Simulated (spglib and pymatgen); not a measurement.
The cell below is in an arbitrary setting: basis, origin, orientation and order of atoms are not standard.

```cif
data_As4Ni2Zr4
_chemical_formula_sum 'As4 Ni2 Zr4'
_space_group_name_H-M_alt 'P 1'
_space_group_IT_number 1
_cell_length_a 3.90835
_cell_length_b 13.79972
_cell_length_c 13.79973
_cell_angle_alpha 28.396
_cell_angle_beta 73.548
_cell_angle_gamma 98.141
loop_
_space_group_symop_operation_xyz
  'x, y, z'
loop_
_atom_site_label
_atom_site_type_symbol
_atom_site_fract_x
_atom_site_fract_y
_atom_site_fract_z
_atom_site_occupancy
As1 As 0.70424 0.20949 0.33793 1
As2 As 0.45424 0.54282 0.25460 1
As3 As 0.20424 0.87616 0.17127 1
As4 As 0.95424 0.54282 0.75460 1
Ni1 Ni 0.70424 0.54282 0.00460 1
Ni2 Ni 0.20424 0.54282 0.50460 1
Zr1 Zr 0.84202 0.87616 0.53349 1
Zr2 Zr 0.06646 0.20949 0.97571 1
Zr3 Zr 0.34202 0.20949 0.70015 1
Zr4 Zr 0.56646 0.87616 0.80905 1
```

### Question
Reduce this cell to its standard setting and name the space group.

### Answer
Hexagonal, point group 6/mmm, Pearson symbol hP10; the primitive cell holds 10 atoms. Sites, in one of the equivalent choices of origin:

Space group P6₃/mmc (No. 194); a = b = 3.9083 Å, c = 13.2347 Å, α = β = 90.00°, γ = 120.00°

```tsv
atom	site	symmetry	x	y	z
Zr	4f	3m.	0.6667	0.3333	0.1122
Ni	2b	-6m2	0.0000	0.0000	0.2500
As	2c	-6m2	0.3333	0.6667	0.2500
As	2a	-3m.	0.0000	0.0000	0.0000
```

Coordinates from mp-8786 of the Materials Project (computed, not measured). By spglib and pymatgen, symprec 0.01 Å.
